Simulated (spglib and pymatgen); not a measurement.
Space group Imma (No. 74); a = 6.0421 Å, b = 6.2042 Å, c = 8.8507 Å, α = 90.00°, β = 90.00°, γ = 90.00°

| atom | site | symmetry | x | y | z |
|---|---|---|---|---|---|
| Li | 4e | mm2 | 0.0000 | 0.2500 | 0.3544 |
| Co | 4d | .2/m. | 0.2500 | 0.2500 | 0.7500 |
| Sb | 4a | 2/m.. | 0.0000 | 0.0000 | 0.0000 |
| O | 8i | .m. | 0.2265 | 0.7500 | 0.0002 |
| O | 8h | m.. | 0.0000 | 0.5197 | 0.2230 |

Task: List all atoms of the conventional cell.

Result: 28 atoms, in fractional coordinates:

```
atom       x       y       z
----  ------  ------  ------
Li    0.0000  0.2500  0.3544
Li    0.0000  0.7500  0.6456
Li    0.5000  0.2500  0.1456
Li    0.5000  0.7500  0.8544
Co    0.2500  0.2500  0.7500
Co    0.2500  0.7500  0.2500
Co    0.7500  0.2500  0.7500
Co    0.7500  0.7500  0.2500
Sb    0.0000  0.0000  0.0000
Sb    0.0000  0.5000  0.0000
Sb    0.5000  0.0000  0.5000
Sb    0.5000  0.5000  0.5000
O     0.2265  0.2500  0.9998
O     0.2265  0.7500  0.0002
O     0.2735  0.2500  0.5002
O     0.2735  0.7500  0.4998
O     0.7265  0.2500  0.5002
O     0.7265  0.7500  0.4998
O     0.7735  0.2500  0.9998
O     0.7735  0.7500  0.0002
O     0.0000  0.0197  0.7770
O     0.0000  0.4803  0.7770
O     0.0000  0.5197  0.2230
O     0.0000  0.9803  0.2230
O     0.5000  0.0197  0.7230
O     0.5000  0.4803  0.7230
O     0.5000  0.5197  0.2770
O     0.5000  0.9803  0.2770
```

Coordinates from mp-773085 of the Materials Project (computed, not measured). By spglib and pymatgen, symprec 0.01 Å.
